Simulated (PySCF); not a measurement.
Gas-phase reaction: C₃H₈ = C₃H₄ (propyne) + 4 H

Method: PySCF energies plus ideal-gas RRHO corrections (1 bar). 'Table' is the NASA 1993 thermochemical table (part measured, part estimated). † marks an energy on the PBE0/def2-TZVP geometry and frequencies. Open shells (unrestricted): H (multiplicity 2); the rest are closed-shell singlets.

PBE0/def2-QZVP† gives ΔH°(298 K) = 1152.9 kJ.

Problem. What does LDA/def2-TZVP† give, and where does the table lie?

Solution. LDA/def2-TZVP†: 1262.3 kJ. Table: 1161.2 kJ.
